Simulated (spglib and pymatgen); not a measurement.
Space group Ibam (No. 72); a = 10.010 Å, b = 12.558 Å, c = 5.899 Å, α = 90.00°, β = 90.00°, γ = 90.00°

```csv
atom,site,symmetry,x,y,z
Pr,8j,..m,0.2682,0.1362,0.0000
Ge,4b,222,0.0000,0.5000,0.2500
Ge,8g,.2.,0.0000,0.2114,0.2500
Ge,8j,..m,0.3310,0.4080,0.0000
Ru,4a,222,0.0000,0.0000,0.2500
Ru,8j,..m,0.0946,0.3548,0.0000
```

Problem. List the strongest reflections for neutron radiation (λ = 1.5401 Å).

Solution. Simulated powder pattern, neutron, λ = 1.5401 Å (kinematic, ideal powder, no thermal factors, coherent scattering alone; the 30 strongest lines at most, above 1 %, up to 2θ = 90°):

```csv
2θ (°),d (Å),I/Imax (%),hkl
17.70,5.005,30,(200)
22.48,3.950,27,(121)
33.66,2.660,55,(240)
33.97,2.636,41,(321)
35.28,2.541,82,(202)
38.36,2.344,37,(132)
39.73,2.266,24,(411)
41.98,2.150,100,(042)
44.86,2.018,23,(431)
45.13,2.007,22,(350)
46.34,1.957,24,(440)
47.60,1.908,42,(402)
48.41,1.878,19,(152)
50.21,1.815,14,(521)
51.71,1.766,27,(170)
56.17,1.636,17,(323)
62.95,1.475,41,(004)
63.02,1.473,16,(640)
64.05,1.452,19,(602)
67.13,1.393,33,(372)
67.68,1.383,15,(552)
71.97,1.311,14,(291)
73.32,1.290,31,(244)
80.39,1.193,39,(662)
80.78,1.188,19,(354)
81.66,1.178,21,(444)
83.90,1.152,14,(802)
84.50,1.145,13,(752)
85.73,1.132,27,(174)
86.31,1.126,26,(2 10 2)
```

Structure: Materials Project mp-1188586, relaxed with DFT. (spglib and pymatgen; tolerance 0.01 Å.)
